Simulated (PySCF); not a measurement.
Gas-phase reaction: ZrO2 + 2 Br2 → ZrBr4 + O2

Method: PySCF energies (xtb for GFN2) plus ideal-gas RRHO corrections (1 bar). S°(298 K) at PBE0/def2-TZVP differs from the NASA 1993 table for ZrO2 (-6 J/mol/K); whether the harmonic model or the table's entry is off was not settled. † marks an energy on the PBE0/def2-TZVP geometry and frequencies; other levels use their own. Open shells (unrestricted): O2 (multiplicity 3); the rest are closed-shell singlets. GFN2 has no spin-polarisation term. B3LYP is the form with VWN-RPA correlation. Zr: scalar-relativistic def2 core potential, no spin-orbit coupling. Br: all electrons, no relativistic terms. The harmonic model lacks anharmonicity and excited electronic states, which grow with temperature; levels with a mode under 35 cm⁻¹ are left out. Soft modes under 120 cm⁻¹ make the harmonic entropy rough for ZrBr4.

ΔH° and ΔS° at 298 K: B3LYP/def2-TZVP† -434 kJ, -139 J/K; BLYP/def2-TZVP† -384 kJ, -139 J/K; GFN2-xTB -481 kJ, -131 J/K; HF/def2-TZVP† -647 kJ, -139 J/K; M06-2X/def2-TZVP† -484 kJ, -139 J/K; PBE/def2-TZVP† -411 kJ, -139 J/K.

### Question
With the heat capacities included, give log10 K (1 bar) at 500, 600, 1200, 1600, 1800 K from B3LYP/def2-TZVP†, BLYP/def2-TZVP†, GFN2-xTB, HF/def2-TZVP†, M06-2X/def2-TZVP†, PBE/def2-TZVP†.

### Answer
```tsv
T (K)	B3LYP/def2-TZVP†	BLYP/def2-TZVP†	GFN2-xTB	HF/def2-TZVP†	M06-2X/def2-TZVP†	PBE/def2-TZVP†
500	38.1	33.0	43.5	60.5	43.4	35.8
600	30.7	26.4	35.1	49.3	35.0	28.7
1200	12.1	9.9	14.4	21.4	14.3	11.1
1600	7.5	5.9	9.3	14.5	9.1	6.8
1800	6.0	4.5	7.6	12.2	7.4	5.3
```
